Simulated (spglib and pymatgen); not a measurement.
RbV2CrO7: one structure

RbV2CrO7: monoclinic, a = 8.6704 Å, b = 4.9557 Å, c = 6.9856 Å, α = 90.00°, β = 101.25°, γ = 90.00°.

Task: Compute d for (3 -1 1) and (1 2 -1) and their interplanar angle.

Result: d(3 -1 1) = 2.200 Å, d(1 2 -1) = 2.286 Å, angle between normals 110.0°; both lie in the zone [-1 4 7].

Task: Give the spacings of the planes (-1 3 1) and (102) and the angle between them.

Result: d(-1 3 1) = 1.591 Å, d(102) = 2.982 Å, angle between normals 83.1°; both lie in the zone [2 1 -1].

Task: Compute d for (3 -2 0) and (122) and their interplanar angle.

Result: d(3 -2 0) = 1.866 Å, d(122) = 1.906 Å, angle between normals 111.1°; both lie in the zone [-2 -3 4].

The structure is the DFT-relaxed one (GGA, GGA+U or r2SCAN) of Materials Project entry mp-557660. By spglib and pymatgen, symprec 0.01 Å.
